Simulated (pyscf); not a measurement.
Single points on ωB97X-D3(BJ)/def2-SVP structures (PySCF, gas phase).

H₃C–N(CH₃)–Si(OH)(OH)–OH (SMILES CN(C)[Si](O)(O)O) + H₂ (SMILES [H][H]) → H₃C–NH–CH₃ (SMILES CNC) + HO–SiH(OH)–OH (SMILES O[SiH](O)O)
Surface: singlet. Broken: N–Si, H–H. Formed: H–N, H–Si. Give ΔE‡ and ΔE from PBE0-D3(BJ)/def2-TZVP, relative to the separated reactants.

ΔE‡ = 34.3 kcal/mol, ΔE = +11.9 kcal/mol. ωB97M-D3(BJ)/def2-TZVP gives 35.9 kcal/mol and +12.4 kcal/mol. Zero-point energy shifts the barrier by +3.4 kcal/mol. It is a four-centre exchange, with an imaginary mode of 748i cm⁻¹. On the product side the descent ends in an adduct with a N–Si contact, 4.3 kcal/mol over the separated species and 18.8 kcal/mol under the saddle at ωB97X-D3(BJ)/def2-TZVP. What is counted as broken (N–Si) persists as a longer contact in the product adduct; parting that adduct is a step of its own. H₃C–NH–CH₃ lies 7.8 kcal/mol over its isomer H₃C–CH₂–NH₂ (electronic energy, ωB97M-D3(BJ)/def2-TZVP). This is the saddle that the search found; another between the same sides may lie lower.
